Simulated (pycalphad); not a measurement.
All values are pycalphad results on the COST 507 light-alloy database (1999) (1 atm), not direct measurements. These are 1990s assessments: newer ones move some temperatures and phases. Phase fractions are per mole of atoms.

Problem. Give the equilibrium state of Al-1.92Sn-7.23Zn (at.%) at 307 °C.

Solution. 
```
T = 580.00 K, P = 101325 Pa, N = 1 mol of atoms
G = -20357 J/mol, H = 8537 J/mol, S = 49.82 J/(mol K)  (SER reference)
chemical potentials (J/mol): Al -19347, Sn -34848, Zn -29194
phase             fraction      x(Al)      x(Sn)      x(Zn)
FCC_A1              0.9742     0.9313   0.000137     0.0686
LIQUID              0.0258     0.0497     0.7380     0.2123
```

Problem. Give the equilibrium state of Al-1.92Sn-7.23Zn (at.%) at 147 °C.

Solution. FCC_A1, fraction 0.939, with <0.01 Sn, 3.3 Zn at.%; HCP_ZN, fraction 0.042, with 0.02 Sn, 99.70 Zn at.%; BCT_A5, fraction 0.019, with 99.24 Sn, 0.44 Zn at.%.

FCC_A1 is fcc; HCP_ZN is hcp (Zn); BCT_A5 is bct (Sn).
